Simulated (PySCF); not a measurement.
C₂H₅BFNO, SMILES [C@H]1(B(N)OC1)F.

Geometry: B3LYP-D3(BJ)/def2-SVP. The structure was generated by enumeration; whether it is a known compound was not checked. Other conformers were not sampled.

Method: PySCF with M06-2X/def2-TZVP.

The molecule is in vacuum.

```
Quantity                                                                                                          Value
---------------------------------------------------------------------------------------------  ------------------------
total energy                                                                                         -333.95547 hartree
highest occupied level                                                                                         -9.35 eV
lowest empty level                                                                                              1.34 eV
orbital gap                                                                                                    10.69 eV
dipole moment                                                                                                    1.63 D
quadrupole, principal values (traceless, Buckingham form, about the centre of nuclear charge)  -10.71, -0.77, 11.48 D·Å
mean static polarisability                                                                         45.9 bohr³ (6.80 Å³)
polarisability, principal values                                                                 38.2, 43.4, 56.1 bohr³
```
